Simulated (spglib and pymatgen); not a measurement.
**MgNi(PO3)4: one structure**

This cell was written in a non-standard basis with a shifted origin.

```
CELL_PARAMETERS angstrom
     -3.30273   -10.94276    -8.88846
      0.82150     6.85030    -8.95947
      1.85550    -0.29857    -9.64609
ATOMIC_POSITIONS crystal
  Mg 0.44047 0.06305 0.60733
  Mg 0.03507 0.75225 0.82353
  Ni 0.23777 0.90765 0.21543
  Ni 0.23777 0.40765 0.21543
  O  0.42007 0.77325 0.31893
  O  0.93887 0.88925 0.85753
  O  0.70587 0.84485 0.46153
  O  0.46017 0.63455 0.19703
  O  0.99177 0.57335 0.20103
  O  0.13567 0.52035 0.28833
  O  0.19667 0.21135 0.60373
  O  0.28207 0.07565 0.82793
  O  0.53667 0.92605 0.57333
  O  0.73137 0.55255 0.98223
  O  0.93167 0.40955 0.86873
  O  0.76967 0.97045 0.96933
  O  0.36907 0.85335 0.05493
  O  0.54387 0.40575 0.56213
  O  0.48377 0.24195 0.22983
  O  0.33987 0.29495 0.14253
  O  0.10647 0.96195 0.37593
  O  0.05547 0.04205 0.11193
  O  0.81137 0.27275 0.84583
  O  0.27887 0.60395 0.82713
  O  0.74417 0.26275 0.44863
  O  0.01537 0.18075 0.23383
  O  0.66417 0.54255 0.58503
  O  0.19347 0.73965 0.60293
  P  0.50787 0.90895 0.96493
  P  0.96767 0.90635 0.46593
  P  0.52747 0.44815 0.90613
  P  0.74927 0.12565 0.18333
  P  0.94807 0.36715 0.52473
  P  0.22867 0.58445 0.74513
  P  0.24687 0.23085 0.68573
  P  0.72627 0.68965 0.24753
```

Q: Reduce this cell to its standard setting and name the space group.

A: Monoclinic, point group 2/m, Pearson symbol mS72; the primitive cell holds 36 atoms. Sites, in one of the equivalent choices of origin:

Space group C2/c (No. 15); a = 11.8524 Å, b = 8.3730 Å, c = 10.0235 Å, α = 90.00°, β = 118.42°, γ = 90.00°

```csv
atom,site,symmetry,x,y,z
Mg,4e,2,0.0000,0.0473,0.7500
Ni,4c,-1,0.2500,0.2500,0.0000
P,8f,1,0.3038,0.0103,0.3026
P,8f,1,0.0090,0.2598,0.4791
O,8f,1,0.0762,0.3929,0.1514
O,8f,1,0.1435,0.6480,0.0691
O,8f,1,0.2684,0.0764,0.1509
O,8f,1,0.2979,0.4216,0.1752
O,8f,1,0.4502,0.2646,0.0835
O,8f,1,0.0315,0.1198,0.4053
```

Coordinates from mp-1045786 of the Materials Project (computed, not measured). (spglib and pymatgen; tolerance 0.01 Å.)
